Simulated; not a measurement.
An input for the program (Rb2CdSe2O6 (R-3m)):

```yaml
crystal:
  lattice:
    - [2.87515, 1.6599686265, 6.5561666667]
    - [-2.87515, 1.6599686265, 6.5561666667]
    - [0.0, -3.3199372529, 6.5561666667]
  atoms:
    - { symbol: Rb, position: [0.8022665693, 0.8022665693, 0.8022665693] }
    - { symbol: Rb, position: [0.1977334307, 0.1977334307, 0.1977334307] }
    - { symbol: Cd, position: [0.0, 0.0, 0.0] }
    - { symbol: Se, position: [0.6258540386, 0.6258540386, 0.6258540386] }
    - { symbol: Se, position: [0.3741459614, 0.3741459614, 0.3741459614] }
    - { symbol: O, position: [0.7448088786, 0.27651698, 0.7448088786] }
    - { symbol: O, position: [0.7448088786, 0.7448088786, 0.27651698] }
    - { symbol: O, position: [0.27651698, 0.7448088786, 0.7448088786] }
    - { symbol: O, position: [0.2551911214, 0.72348302, 0.2551911214] }
    - { symbol: O, position: [0.72348302, 0.2551911214, 0.2551911214] }
    - { symbol: O, position: [0.2551911214, 0.2551911214, 0.72348302] }
kpoints:
  mp_grid: { grid: [2, 2, 2] }
hamiltonian:
  xc: pbe
  pseudopotentials: { kind: nc }
scf:
  occupations: { method: fixed }
gw:
  n_empty_bands: 783
  ecut_chi: 150.0
  qp_bands: [v6, c3]
  qp_kpoints: [[0, 0, 0]]
  screening: { model: contour_deformation }
```

```sh
dft run input.yaml --threads 4 --pin off --max-ram 138240MiB --backend cuda --events-out ev --progress --plain --runs-dir out --devices 1 --max-vram 26GiB
```

**Question.** Estimate wall time and host memory on 1 × NVIDIA H100 80GB HBM3 (shared by 3 runs) with 4 threads of AMD EPYC 7R13 (Zen 3), shared host.

It took 17 s; on shared hardware allow 8.5 s to 34 s. Peak host memory was 2.8 GiB. The sizes that set the cost: 18619 plane waves a state, 4 irreducible k points, 836 bands summed, 781 plane waves in the screening and 10 SCF cycles.

The screening grows as filled bands × empty bands × pairs of k points, times the square of the screening basis for the matrix.

[Paths, hosts, dates, memory and timing lines, banners, echoed tables and standing remarks are left out of the program output.]

[Logs are printed without paths, hosts, clocks, repeated set-up lines and the standing remarks that a program may print on its own settings, such as how far it seeks lower states.]

[Runs of the session that timed out or met a known fault of the program may be left out.]

[Cells called generated may have been cut or substituted from an entry of the Crystallography Open Database or the Materials Project.]

[Hosts, paths, dates, database ids (printed as entryN), source tags and the programs' standing remarks are cut or masked in the printed files.]
